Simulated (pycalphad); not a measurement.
CALPHAD calculation (pycalphad, COST 507 light-alloy database (1999)), 1 atm. The database dates from 1999; later assessments differ in places, in temperatures and in the compounds included. The system is extrapolated from its subsystems; higher-order compounds may be missing. Amounts are mole fractions of atoms. Kinetics are ignored, which matters at the lower temperatures.

Q: Give the equilibrium state of Ti-8.19Fe-7.28Mn (at.%) at 1352 °C.

A: liquid, fraction 0.674, with 9.8 Fe, 8.4 Mn at.%; bcc, fraction 0.326, with 4.8 Fe, 5.0 Mn at.%.

Q: Give the equilibrium state of Ti-8.19Fe-7.28Mn (at.%) at 377 °C.

A: hcp, fraction 0.741, with <0.01 Fe, 0.06 Mn at.%; LAVES_C14, fraction 0.213, with 27.6 Fe, 34.0 Mn at.%; FETI, fraction 0.046, with 50.0 Fe, no Mn at.%.

Database names, with the compositions (at.%) that they take in these runs: LAVES_C14: Ti 35-41 Mn 30-40 Fe 25-29; FETI: Ti 50 Fe 50. An entry "none" or "no" means that the model of the phase leaves that element out.
